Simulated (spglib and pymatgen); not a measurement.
Er6Mn23: one structure

```
CELL_PARAMETERS angstrom
      0.00000     5.97577     5.97577
      5.97577     0.00000     5.97577
      5.97577     5.97577     0.00000
ATOMIC_POSITIONS crystal
  Er 0.70388 0.70388 0.29612
  Er 0.29612 0.29612 0.70388
  Er 0.29612 0.70388 0.70388
  Er 0.70388 0.29612 0.29612
  Er 0.70388 0.29612 0.70388
  Er 0.29612 0.70388 0.29612
  Mn 0.00000 0.00000 0.00000
  Mn 0.00000 0.00000 0.50000
  Mn 0.50000 0.50000 0.00000
  Mn 0.50000 0.00000 0.00000
  Mn 0.00000 0.50000 0.50000
  Mn 0.00000 0.50000 0.00000
  Mn 0.50000 0.00000 0.50000
  Mn 0.87835 0.87835 0.36495
  Mn 0.12165 0.12165 0.63505
  Mn 0.12165 0.63505 0.12165
  Mn 0.87835 0.36495 0.87835
  Mn 0.87835 0.87835 0.87835
  Mn 0.12165 0.12165 0.12165
  Mn 0.63505 0.12165 0.12165
  Mn 0.36495 0.87835 0.87835
  Mn 0.67717 0.67717 0.96849
  Mn 0.32283 0.32283 0.03151
  Mn 0.32283 0.03151 0.32283
  Mn 0.67717 0.96849 0.67717
  Mn 0.67717 0.67717 0.67717
  Mn 0.32283 0.32283 0.32283
  Mn 0.03151 0.32283 0.32283
  Mn 0.96849 0.67717 0.67717
```

Question: Give it as an XYZ file.

Answer: 
```xyz
29
Lattice="0.0000 5.9758 5.9758 5.9758 0.0000 5.9758 5.9758 5.9758 0.0000" Properties=species:S:1:pos:R:3 pbc="T T T"
Er     5.9758     5.9758     8.4124
Er     5.9758     5.9758     3.5391
Er     8.4124     5.9758     5.9758
Er     3.5391     5.9758     5.9758
Er     5.9758     8.4124     5.9758
Er     5.9758     3.5391     5.9758
Mn     0.0000     0.0000     0.0000
Mn     2.9879     2.9879     0.0000
Mn     2.9879     2.9879     5.9758
Mn     0.0000     2.9879     2.9879
Mn     5.9758     2.9879     2.9879
Mn     2.9879     0.0000     2.9879
Mn     2.9879     5.9758     2.9879
Mn     7.4297     7.4297    10.4976
Mn     4.5219     4.5219     1.4539
Mn     4.5219     1.4539     4.5219
Mn     7.4297    10.4976     7.4297
Mn    10.4976    10.4976    10.4976
Mn     1.4539     1.4539     1.4539
Mn     1.4539     4.5219     4.5219
Mn    10.4976     7.4297     7.4297
Mn     9.8341     9.8341     8.0932
Mn     2.1175     2.1175     3.8583
Mn     2.1175     3.8583     2.1175
Mn     9.8341     8.0932     9.8341
Mn     8.0932     8.0932     8.0932
Mn     3.8583     3.8583     3.8583
Mn     3.8583     2.1175     2.1175
Mn     8.0932     9.8341     9.8341
```

The structure is the DFT-relaxed one (GGA, GGA+U or r2SCAN) of Materials Project entry mp-1193393. Analysis: spglib and pymatgen, 0.01 Å.
